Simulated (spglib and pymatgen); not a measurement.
Space group Pm-3m (No. 221); a = b = c = 4.7103 Å, α = β = γ = 90.00°

```csv
atom,site,symmetry,x,y,z
Gd,1a,m-3m,0.0000,0.0000,0.0000
Sn,3c,4/mm.m,0.0000,0.5000,0.5000
```

Q: Generate every atomic position in the conventional cell.

A: 4 atoms, in fractional coordinates:

```
atom       x       y       z
----  ------  ------  ------
Gd    0.0000  0.0000  0.0000
Sn    0.0000  0.5000  0.5000
Sn    0.5000  0.0000  0.5000
Sn    0.5000  0.5000  0.0000
```

Coordinates from mp-19919 of the Materials Project (computed, not measured). Worked out with spglib and pymatgen to 0.01 Å.
